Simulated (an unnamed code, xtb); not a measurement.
PBE against PBE0 for Ga(Me)3(NH3), multiplicity 1. Each level is taken at its own relaxed geometries (xtb for GFN2-xTB; the unnamed code for the rest; where no basis is named, def2-TZVP; DFT functionals carry a dispersion term only where D3 is named).

The structure compared is the lowest at PBE0 among those that both levels reach and that pass the checks made (modes over 15 cm⁻¹, clear bonding, no singlet with degenerate open orbitals and, where defined, T1 under 0.022 for singlets or 0.03 for open shells and <S²> within 0.1 of the pure value). Its geometry at PBE0:

```xyz
17

Ga    -0.2367     0.0929     0.2080
C     -0.0730     2.0708    -0.0188
H      0.9150     2.4421     0.2702
H     -0.8021     2.5857     0.6141
H     -0.2669     2.3888    -1.0478
C      0.4986    -0.7171     1.8793
H      1.4783    -0.3076     2.1437
H      0.5943    -1.8048     1.8070
H     -0.1675    -0.5136     2.7232
C     -1.7813    -0.8207    -0.6693
H     -1.6583    -1.9075    -0.7009
H     -1.9463    -0.4686    -1.6922
H     -2.7030    -0.6226    -0.1142
N      1.3426    -0.5280    -1.1796
H      1.4035    -1.5387    -1.2270
H      2.2438    -0.1718    -0.8823
H      1.1589    -0.1795    -2.1135
```
Charge 0, spin multiplicity 1.

```json
[
 {"quantity": "mean C–Ga bond (Å)", "GFN2-xTB": "2.038", "PBE": "2.010", "PBE0": "1.998", "PBE − PBE0": "+0.013"},
 {"quantity": "mean C–H bond (Å)", "GFN2-xTB": "1.094", "PBE": "1.101", "PBE0": "1.094", "PBE − PBE0": "+0.007"},
 {"quantity": "mean N–Ga bond (Å)", "GFN2-xTB": "2.246", "PBE": "2.224", "PBE0": "2.192", "PBE − PBE0": "+0.032"},
 {"quantity": "mean N–H bond (Å)", "GFN2-xTB": "1.016", "PBE": "1.022", "PBE0": "1.014", "PBE − PBE0": "+0.009"},
 {"quantity": "highest mode (cm⁻¹)", "GFN2-xTB": "3404", "PBE": "3507", "PBE0": "3622", "PBE − PBE0": "-116"},
 {"quantity": "harmonic zero-point energy (kcal/mol)", "GFN2-xTB": "86.61", "PBE": "88.28", "PBE0": "90.90", "PBE − PBE0": "-2.63"}
]
```

The ab initio and DFT runs are restricted. Only some starts were tried; other isomers or loose complexes may lie lower. Modes are matched by rank, not by symmetry. 

PBE0 is itself an approximate functional, so these are differences between two approximations. Differences are taken before rounding.
Bonds are judged by distance (1.2 times the sum of covalent radii, 1.32 for bridging hydrogen, 1.5 where pieces are held stiffly; atoms across a flat four-ring of two O, N, S or halogen bridges, and doubly bridged s-block atoms, are not joined).
